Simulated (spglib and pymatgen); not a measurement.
# TmMg3: a form to analyse

```cif
data_Mg6Tm2
_chemical_formula_sum 'Tm2 Mg6'
_space_group_name_H-M_alt 'P63/mmc'
_space_group_IT_number 194
_space_group_name_Hall '-P 6c 2c'
_cell_length_a 6.60612
_cell_length_b 6.60612
_cell_length_c 5.14033
_cell_angle_alpha 90.000
_cell_angle_beta 90.000
_cell_angle_gamma 120.000
loop_
_atom_site_label
_atom_site_type_symbol
_atom_site_symmetry_multiplicity
_atom_site_Wyckoff_symbol
_atom_site_fract_x
_atom_site_fract_y
_atom_site_fract_z
_atom_site_occupancy
Tm1 Tm 2 d 0.66667 0.33333 0.25000 1
Mg1 Mg 6 h 0.16349 0.32698 0.25000 1
```

Task: Compute the powder pattern for Cu Kα radiation (λ = 1.54184 Å).

Result: Simulated powder pattern, Cu Kα, λ = 1.54184 Å (kinematic, ideal powder, no thermal factors, no anomalous dispersion; the 30 strongest lines at most, above 1 %, up to 2θ = 90°):

```
2θ (°)  d (Å)  I/Imax (%)         hkl
------  -----  ----------  ----------
15.49   5.721          38  (1 0 -1 0)
23.26   3.824         100  (1 0 -1 1)
26.99   3.303          46  (1 1 -2 0)
31.27   2.861          24  (2 0 -2 0)
34.91   2.570          24      (0002)
35.93   2.500          98  (2 0 -2 1)
38.40   2.344         9.0  (1 0 -1 2)
41.77   2.162         8.3  (2 1 -3 0)
44.67   2.028          25  (1 1 -2 2)
45.51   1.993          35  (2 1 -3 1)
47.56   1.912          15  (2 0 -2 2)
47.69   1.907          10  (3 0 -3 0)
55.54   1.655         7.3  (2 1 -3 2)
55.65   1.652          19  (2 2 -4 0)
56.03   1.641         9.9  (1 0 -1 3)
60.45   1.531          10  (3 0 -3 2)
61.12   1.516          15  (3 1 -4 1)
63.26   1.470          19  (2 0 -2 3)
67.40   1.389          21  (2 2 -4 2)
68.04   1.378          15  (4 0 -4 1)
69.64   1.350         3.3  (3 1 -4 2)
70.07   1.343         9.8  (2 1 -3 3)
74.63   1.272         9.0  (3 2 -5 1)
76.17   1.250         3.6  (4 0 -4 2)
76.27   1.248         5.4  (4 1 -5 0)
80.14   1.198         4.7  (1 1 -2 4)
82.24   1.172         2.9  (2 0 -2 4)
82.93   1.164         6.7  (3 1 -4 3)
86.71   1.123         8.0  (4 1 -5 2)
89.19   1.098         7.3  (4 0 -4 3)
```

Coordinates from mp-971920 of the Materials Project (computed, not measured). Worked out with spglib and pymatgen to 0.01 Å.
